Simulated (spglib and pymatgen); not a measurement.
```yaml
crystal:
  lattice:
    - [7.08506, 0.00000, 0.00000]
    - [-3.54253, 6.13584, 0.00000]
    - [0.00000, 0.00000, 4.23014]
  atoms:
    - { symbol: Li, position: [0.23305, 0.00000, 0.50000] }
    - { symbol: Li, position: [0.76695, 0.76695, 0.50000] }
    - { symbol: Li, position: [0.00000, 0.23305, 0.50000] }
    - { symbol: Y, position: [0.00000, 0.57818, 0.00000] }
    - { symbol: Y, position: [0.57818, 0.00000, 0.00000] }
    - { symbol: Y, position: [0.42182, 0.42182, 0.00000] }
    - { symbol: Ge, position: [0.33333, 0.66667, 0.50000] }
    - { symbol: Ge, position: [0.66667, 0.33333, 0.50000] }
    - { symbol: Ge, position: [0.00000, 0.00000, 0.00000] }
```

### Question
Give the reciprocal lattice vectors (with 2π) and the volume of the Brillouin zone.

### Answer
rows in 1/Å:
```
0.8868  0.5120  0.0000
0.0000  1.0240  0.0000
0.0000  0.0000  1.4853
```

Zone volume 1.349 Å⁻³.

### Question
Reduce the Γ-centred 4×4×5 Monkhorst–Pack mesh by symmetry and time reversal: how many points are left?

### Answer
12 of 80.

Coordinates from mp-14209 of the Materials Project (computed, not measured). (spglib and pymatgen; tolerance 0.01 Å.)
